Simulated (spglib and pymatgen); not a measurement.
Space group P6₃/mmc (No. 194); a = b = 5.038 Å, c = 8.328 Å, α = β = 90.00°, γ = 120.00°

```
atom  site  symmetry       x       y       z
----  ----  --------  ------  ------  ------
Zr      4f       3m.  0.3333  0.6667  0.0650
Al      2a      -3m.  0.0000  0.0000  0.0000
Fe      6h       mm2  0.3417  0.1708  0.2500
```

The cell is strained by -2 % along [010]; perpendicular directions and fractional coordinates are kept.

**Question.** What space group results, and how do the sites split?

**Answer.** Orthorhombic, point group mmm (order 8, from 24), Pearson symbol oS24. Sites in one of the equivalent settings:

Space group Cmcm (No. 63); a = 4.9374 Å, b = 8.7263 Å, c = 8.3285 Å, α = 90.00°, β = 90.00°, γ = 90.00°

```csv
atom,site,symmetry,x,y,z
Zr,8f,m..,0.0000,0.6667,0.0650
Al,4a,2/m..,0.0000,0.0000,0.0000
Fe,8g,..m,0.2438,0.4146,0.2500
Fe,4c,m2m,0.0000,0.1708,0.2500
```

Structure: Materials Project mp-1215595, relaxed with DFT. Analysis: spglib and pymatgen, 0.01 Å.
